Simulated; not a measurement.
# What a tighter setting buys: kpoints.mp_grid.grid, Cs2LiYF6 (P1, 10 atoms in the cell)

Cell: a = 6.3369 Å, b = 6.3369 Å, c = 6.3369 Å, α = 60.00°, β = 60.00°, γ = 60.00°.

Computed with PBE0, default PAW files made with PBE (plane waves).

Base settings: basis.ecutwfc = 30.9 Ry; kpoints.mp_grid.grid = 3 3 3; kpoints.mp_grid.shift = 0.5 0.5 0.5; hamiltonian.xc = pbe0; hamiltonian.pseudopotentials = {kind: paw} (the program's default PAW files); scf.occupations.method = fixed.

Misses are taken against the tightest run, 4 4 4, which need not be fully converged itself.

Core times come from one kind of shared machine and are given to one figure; runs under 30 s give none.

The starting cell comes from a database of computed structures (which also holds hypothetical and non-ambient phases and stackings), without a prior relaxation at this level. Its atoms were displaced at random from the sites of space group no. 225.

The runs (kpoints.mp_grid.grid): 1 1 1 | 2 2 2 | 3 3 3 | 4 4 4.

Task: Which is the coarsest setting among those run that, with all tighter ones, holds the force on any atom within 0.02 eV/Å of the reference, and what does it save?

Result: 2 2 2, off by 0.0030 eV/Å; it needs about 0.09 of the reference's time.

```csv
kpoints.mp_grid.grid,largest difference in the force on any atom (eV/Å),core time / reference (rough)
1 1 1,0.195,–
2 2 2,0.003,0.09
3 3 3,0.000,0.3
4 4 4,0.000,1
```

Keys are those of the program.
